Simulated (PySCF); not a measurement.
Gas-phase reaction: 2 SnH3Cl = SnH2Cl2 + H2 + SnH2

Method: PySCF energies (xtb for GFN2) plus ideal-gas RRHO corrections (1 bar). † marks an energy on the PBE0/def2-TZVP geometry and frequencies; other levels use their own. MP2 and CCSD(T) freeze the core. All species are closed-shell singlets. Sn: scalar-relativistic def2 core potential, no spin-orbit coupling. SnH3Cl, SnH2Cl2, SnH2: computed as isolated molecules; such fragments, hydroxides, amides, oligomers or adducts are transient or little studied in the gas. MP2 isn't extrapolated to the basis-set limit; its ΔH°(298 K) is 95.4 kJ in def2-SVP and 87.8 kJ in def2-TZVPP. CCSD(T) isn't extrapolated to the basis-set limit; its ΔH°(298 K) is 86.5 kJ in def2-SVP and 91.4 kJ in def2-TZVPP. The harmonic model lacks anharmonicity and excited electronic states, which grow with temperature; levels with a mode under 35 cm⁻¹ are left out. Soft modes under 120 cm⁻¹ make the harmonic entropy rough for SnH2Cl2.

ΔH° and ΔS° at 298 K: BLYP/def2-TZVP† 52 kJ, 122 J/K; CCSD(T)/def2-SVP† 87 kJ, 122 J/K; GFN2-xTB -9 kJ, 125 J/K; HF/def2-TZVP† 89 kJ, 122 J/K; MP2/def2-TZVPP† 88 kJ, 122 J/K.

Task: With the heat capacities included, give log10 K (1 bar) at 600, 800, 1400, 1800, 2500 K from BLYP/def2-TZVP†, CCSD(T)/def2-SVP†, GFN2-xTB, HF/def2-TZVP†, MP2/def2-TZVPP†.

Result: 
```csv
T (K),BLYP/def2-TZVP†,CCSD(T)/def2-SVP†,GFN2-xTB,HF/def2-TZVP†,MP2/def2-TZVPP†
600,2.0,-1.0,7.4,-1.3,-1.1
800,3.2,0.9,7.3,0.7,0.8
1400,4.6,3.3,7.0,3.2,3.3
1800,5.0,4.0,6.9,3.9,4.0
2500,5.3,4.6,6.7,4.5,4.6
```
